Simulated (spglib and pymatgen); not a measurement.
```cif
data_C4Cl20Sc14
_chemical_formula_sum 'Sc14 C4 Cl20'
_space_group_name_H-M_alt 'C2/m'
_space_group_IT_number 12
_space_group_name_Hall '-C 2y'
_cell_length_a 18.81311
_cell_length_b 3.50878
_cell_length_c 11.92458
_cell_angle_alpha 90.000
_cell_angle_beta 100.049
_cell_angle_gamma 90.000
loop_
_atom_site_label
_atom_site_type_symbol
_atom_site_symmetry_multiplicity
_atom_site_Wyckoff_symbol
_atom_site_fract_x
_atom_site_fract_y
_atom_site_fract_z
_atom_site_occupancy
Sc1 Sc 4 i 0.18160 0.00000 0.50680 1
Sc2 Sc 4 i 0.19950 0.50000 0.27820 1
Sc3 Sc 4 i 0.34370 0.00000 0.26940 1
Sc4 Sc 2 a 0.00000 0.00000 0.00000 1
C1 C 4 i 0.26060 0.00000 0.37510 1
Cl1 Cl 4 i 0.45200 0.00000 0.12080 1
Cl2 Cl 4 i 0.28540 0.50000 0.12800 1
Cl3 Cl 4 i 0.12190 0.00000 0.13400 1
Cl4 Cl 4 i 0.07390 0.00000 0.62650 1
Cl5 Cl 4 i 0.09630 0.50000 0.38500 1
```

### Question
Which lines does a powder of this crystal give with neutron radiation (λ = 1.5401 Å)?

### Answer
Simulated powder pattern, neutron, λ = 1.5401 Å (kinematic, ideal powder, no thermal factors, coherent scattering alone; the 30 strongest lines at most, above 1 %, up to 2θ = 90°):

| 2θ (°) | d (Å) | I/Imax (%) | hkl |
|---|---|---|---|
| 7.52 | 11.742 | 14 | (001) |
| 9.54 | 9.262 | 25 | (200) |
| 13.15 | 6.724 | 23 | (201) |
| 29.59 | 3.016 | 16 | (-1 1 2) |
| 33.65 | 2.660 | 28 | (-6 0 3) |
| 34.23 | 2.616 | 100 | (312) |
| 35.68 | 2.513 | 20 | (-3 1 3) |
| 36.69 | 2.447 | 23 | (-5 1 2) |
| 38.41 | 2.341 | 43 | (-6 0 4) |
| 38.92 | 2.311 | 51 | (313) |
| 40.20 | 2.241 | 13 | (512) |
| 40.73 | 2.213 | 15 | (-3 1 4) |
| 50.78 | 1.796 | 74 | (-9 1 1) |
| 52.07 | 1.754 | 47 | (020) |
| 52.88 | 1.729 | 20 | (605) |
| 53.33 | 1.716 | 55 | (-3 1 6) |
| 61.91 | 1.497 | 18 | (12 0 1)+(-11 1 3) |
| 63.29 | 1.468 | 22 | (008) |
| 63.44 | 1.465 | 19 | (-6 2 3) |
| 66.53 | 1.404 | 35 | (-6 2 4) |
| 72.12 | 1.308 | 12 | (624) |
| 76.07 | 1.250 | 12 | (-12 0 7) |
| 77.40 | 1.232 | 24 | (625) |
| 85.09 | 1.139 | 22 | (12 2 1) |
| 85.28 | 1.137 | 29 | (917) |
| 85.35 | 1.136 | 20 | (-9 1 9) |
| 86.32 | 1.126 | 31 | (028) |
| 86.78 | 1.121 | 24 | (332) |
| 86.92 | 1.120 | 22 | (-15 1 5) |
| 89.58 | 1.093 | 17 | (333)+(-7 1 10) |

The structure is the DFT-relaxed one (GGA, GGA+U or r2SCAN) of Materials Project entry mp-29315. Worked out with spglib and pymatgen to 0.01 Å.
